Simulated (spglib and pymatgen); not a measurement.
**K(Ti3Se4)2 structure problem**

Space group P-1 (No. 2); a = 3.668 Å, b = 9.853 Å, c = 9.870 Å, α = 119.59°, β = 90.00°, γ = 90.03°

| atom | site | symmetry | x | y | z |
|---|---|---|---|---|---|
| K | 1d | -1 | 0.5000 | 0.0000 | 0.0000 |
| Ti | 2i | 1 | 0.2511 | 0.3629 | 0.4909 |
| Ti | 2i | 1 | 0.2511 | 0.1279 | 0.6367 |
| Ti | 2i | 1 | 0.7488 | 0.4894 | 0.1282 |
| Se | 2i | 1 | 0.2492 | 0.6668 | 0.3337 |
| Se | 2i | 1 | 0.2477 | 0.0474 | 0.3481 |
| Se | 2i | 1 | 0.2472 | 0.3002 | 0.9521 |
| Se | 2i | 1 | 0.7522 | 0.3477 | 0.3009 |

### Question
List the strongest reflections for Co Kα radiation (λ = 1.79026 Å).

### Answer
Simulated powder pattern, Co Kα, λ = 1.79026 Å (kinematic, ideal powder, no thermal factors, no anomalous dispersion; the 30 strongest lines at most, above 1 %, up to 2θ = 90°):

```json
[
 {"2θ (°)": "11.97", "d (Å)": "8.582", "I/Imax (%)": "87", "hkl": "(001)"},
 {"2θ (°)": "11.99", "d (Å)": "8.568", "I/Imax (%)": "84", "hkl": "(010)"},
 {"2θ (°)": "12.06", "d (Å)": "8.523", "I/Imax (%)": "83", "hkl": "(0 -1 1)"},
 {"2θ (°)": "35.32", "d (Å)": "2.950", "I/Imax (%)": "24", "hkl": "(-1 1 1)"},
 {"2θ (°)": "35.34", "d (Å)": "2.949", "I/Imax (%)": "45", "hkl": "(111)"},
 {"2θ (°)": "35.40", "d (Å)": "2.944", "I/Imax (%)": "69", "hkl": "(1 1 -2)+(1 -1 2)"},
 {"2θ (°)": "35.42", "d (Å)": "2.943", "I/Imax (%)": "45", "hkl": "(1 -2 1)"},
 {"2θ (°)": "36.47", "d (Å)": "2.861", "I/Imax (%)": "100", "hkl": "(003)"},
 {"2θ (°)": "36.53", "d (Å)": "2.856", "I/Imax (%)": "100", "hkl": "(030)"},
 {"2θ (°)": "36.73", "d (Å)": "2.841", "I/Imax (%)": "100", "hkl": "(0 -3 3)"},
 {"2θ (°)": "37.44", "d (Å)": "2.789", "I/Imax (%)": "43", "hkl": "(-1 0 2)"},
 {"2θ (°)": "37.47", "d (Å)": "2.787", "I/Imax (%)": "24", "hkl": "(1 -2 0)"},
 {"2θ (°)": "37.49", "d (Å)": "2.786", "I/Imax (%)": "43", "hkl": "(120)"},
 {"2θ (°)": "37.56", "d (Å)": "2.781", "I/Imax (%)": "42", "hkl": "(1 -2 2)"},
 {"2θ (°)": "43.19", "d (Å)": "2.432", "I/Imax (%)": "35", "hkl": "(-1 1 2)"},
 {"2θ (°)": "43.20", "d (Å)": "2.431", "I/Imax (%)": "60", "hkl": "(112)+(-1 2 1)"},
 {"2θ (°)": "43.33", "d (Å)": "2.425", "I/Imax (%)": "50", "hkl": "(1 -3 1)"},
 {"2θ (°)": "43.35", "d (Å)": "2.423", "I/Imax (%)": "35", "hkl": "(1 3 -1)"},
 {"2θ (°)": "43.37", "d (Å)": "2.423", "I/Imax (%)": "83", "hkl": "(1 2 -3)+(1 -2 3)"},
 {"2θ (°)": "44.13", "d (Å)": "2.383", "I/Imax (%)": "36", "hkl": "(013)"},
 {"2θ (°)": "44.35", "d (Å)": "2.372", "I/Imax (%)": "35", "hkl": "(0 -4 1)"},
 {"2θ (°)": "44.46", "d (Å)": "2.366", "I/Imax (%)": "34", "hkl": "(0 -3 4)"},
 {"2θ (°)": "51.64", "d (Å)": "2.055", "I/Imax (%)": "45", "hkl": "(-1 2 2)"},
 {"2θ (°)": "51.66", "d (Å)": "2.054", "I/Imax (%)": "33", "hkl": "(122)"},
 {"2θ (°)": "51.85", "d (Å)": "2.047", "I/Imax (%)": "80", "hkl": "(1 -2 4)+(1 2 -4)"},
 {"2θ (°)": "51.90", "d (Å)": "2.045", "I/Imax (%)": "33", "hkl": "(1 -4 2)"},
 {"2θ (°)": "51.93", "d (Å)": "2.045", "I/Imax (%)": "45", "hkl": "(1 4 -2)"},
 {"2θ (°)": "58.42", "d (Å)": "1.834", "I/Imax (%)": "79", "hkl": "(200)"},
 {"2θ (°)": "62.06", "d (Å)": "1.736", "I/Imax (%)": "32", "hkl": "(123)+(-1 3 2)"},
 {"2θ (°)": "62.39", "d (Å)": "1.728", "I/Imax (%)": "42", "hkl": "(1 3 -5)+(1 -3 5)"}
]
```

The structure is the DFT-relaxed one (GGA, GGA+U or r2SCAN) of Materials Project entry mp-1223931. Analysis: spglib and pymatgen, 0.01 Å.
